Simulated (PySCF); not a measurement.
Gas-phase reaction: SiH₂F + 4 SiCl₄ + 3 H ⇌ 5 SiHCl₃ + ClF

Method: PySCF energies plus ideal-gas RRHO corrections (1 bar). † marks an energy on the PBE0/def2-TZVP geometry and frequencies; other levels use their own. 6-31G* has spherical d functions here. Open shells (unrestricted): SiH₂F (multiplicity 2), H (multiplicity 2); the rest are closed-shell singlets. B3LYP is the form with VWN-RPA correlation. SiH₂F: computed as isolated molecules; such fragments, hydroxides, amides, oligomers or adducts are transient or little studied in the gas. The harmonic model lacks anharmonicity and excited electronic states, which grow with temperature; levels with a mode under 35 cm⁻¹ are left out.

ΔH° and ΔS° at 298 K: B3LYP/6-31G* -386 kJ, -131 J/K; B3LYP/def2-TZVP† -376 kJ, -132 J/K; BLYP/def2-TZVP† -382 kJ, -132 J/K.

Task: With the heat capacities included, give log10 K (1 bar) at 800, 1000, 1400, 1600, 1800 K from B3LYP/6-31G*, B3LYP/def2-TZVP†, BLYP/def2-TZVP†.

Result: 
```
T (K)  B3LYP/6-31G*  B3LYP/def2-TZVP†  BLYP/def2-TZVP†
-----  ------------  ----------------  ---------------
800            17.5              16.8             17.2
1000           12.2              11.6             11.9
1400            6.0               5.6              5.8
1600            4.1               3.7              3.9
1800            2.6               2.2              2.4
```
